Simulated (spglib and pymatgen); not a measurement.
Space group P6₃22 (No. 182); a = b = 4.662 Å, c = 4.318 Å, α = β = 90.00°, γ = 120.00°

```tsv
atom	site	symmetry	x	y	z
Fe	6g	.2.	0.0000	0.3162	0.0000
C	2c	3.2	0.3333	0.6667	0.2500
```

Problem. Which lines does a powder of this crystal give with Cu Kα radiation (λ = 1.54184 Å)?

Solution. Simulated powder pattern, Cu Kα, λ = 1.54184 Å (kinematic, ideal powder, no thermal factors, no anomalous dispersion; the 30 strongest lines at most, above 1 %, up to 2θ = 90°):

| 2θ (°) | I/Imax (%) | hkl |
|---|---|---|
| 30.31 | 1.2 | (1 0 -1 1) |
| 38.63 | 19 | (1 1 -2 0) |
| 41.84 | 24 | (0002) |
| 44.15 | 100 | (1 1 -2 1) |
| 44.90 | 1.3 | (2 0 -2 0) |
| 58.25 | 16 | (1 1 -2 2) |
| 64.80 | 2.2 | (2 1 -3 1) |
| 69.90 | 16 | (3 0 -3 0) |
| 78.02 | 16 | (1 1 -2 3) |
| 82.82 | 1.7 | (2 2 -4 0) |
| 84.91 | 14 | (3 0 -3 2) |
| 86.49 | 11 | (2 2 -4 1) |

Coordinates from mp-13154 of the Materials Project (computed, not measured). Analysis: spglib and pymatgen, 0.01 Å.
